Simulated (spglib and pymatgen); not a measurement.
The cell below is in an arbitrary setting: basis, origin, orientation and order of atoms are not standard.

```xyz
24
Lattice="-1.5368 1.7012 11.3368 -15.6671 -6.3083 -1.1772 -7.8941 -4.4544 7.1847" Properties=species:S:1:pos:R:3 pbc="T T T"
Al   -10.7501    -2.8260    11.3774
Al   -12.5929    -4.7281     5.5128
Gd    -4.4002    -1.2984     5.5453
Gd   -15.9461    -7.1123     3.4874
Gd    -9.9945    -2.9009    14.8708
Gd   -13.9776    -5.9183     8.5862
Gd    -5.7989    -2.1202     9.7168
Gd    -3.4991     0.7317    11.8575
Mg   -15.8259    -5.3739    11.4206
Mg    -7.2240    -3.0704     6.3408
S     -8.2740    -3.2811     8.6398
S    -14.1936    -6.2819     5.8432
S    -12.1870    -3.9221     7.5797
S    -17.6224    -7.4168     5.6938
S     -8.7191    -2.5793    12.3263
S    -14.2426    -3.5782    10.3434
S    -16.7643    -5.7282     8.9945
S    -14.9216    -4.9161    13.7455
S    -10.6233    -4.6216     1.7982
S     -6.2080    -2.7562     3.9406
S    -12.2894    -4.2396    16.3713
S     -2.8316    -0.4848     3.4051
S    -17.4434    -7.0662    12.3966
S    -21.0021    -7.6175    11.1660
```

**Question.** What is the symmetry of this crystal? Give space group, standard cell and sites.

**Answer.** Hexagonal, point group 6, Pearson symbol hP24; the primitive cell holds 24 atoms. Sites, in one of the equivalent choices of origin:

Space group P6₃ (No. 173); a = b = 9.775 Å, c = 6.183 Å, α = β = 90.00°, γ = 120.00°

```tsv
atom	site	symmetry	x	y	z
Gd	6c	1	0.2253	0.3802	0.2671
Mg	2a	3..	0.0000	0.0000	0.4496
Al	2b	3..	0.6667	0.3333	0.3461
S	6c	1	0.2433	0.1052	0.1875
S	6c	1	0.5699	0.0927	0.4980
S	2b	3..	0.3333	0.6667	0.4823
```

Coordinates from mp-1190789 of the Materials Project (computed, not measured). (spglib and pymatgen; tolerance 0.01 Å.)
